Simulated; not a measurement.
Species: C₂HO₂, net charge 0, doublet state. SMILES: O=[C]C=O
Geometry: optimised at B3LYP-D3(BJ)/def2-TZVP.

Quantity: size of the dipole moment, in D. Conventions: 6-311+G** with 5d; 6-31G* and kin with 6d, 5d where marked; spin-orbit terms left out; no dispersion term unless named; LANL2DZ all-electron up to Ne; UHF or UKS for open shells; non-relativistic. First-principles rows: single points at B3LYP-D3(BJ) geometries.

| level | program | size of the dipole moment (D) |
|---|---|---|
| PBE/STO-3G | unnamed code | 1.46 |
| PBE/3-21G | unnamed code | 2.06 |
| PBE/LANL2DZ | unnamed code | 2.64 |
| PBE/6-31G* | unnamed code | 2.28 |
| PBE/def2-SVP | unnamed code | 2.26 |
| PBE/6-311+G** | unnamed code | 2.57 |

No value to compare with is used here. The 6 habitual levels span 1.46 (PBE/STO-3G) to 2.64 D (PBE/LANL2DZ).

The sets are all those run for this method; runs whose electronic state is in doubt are left out.
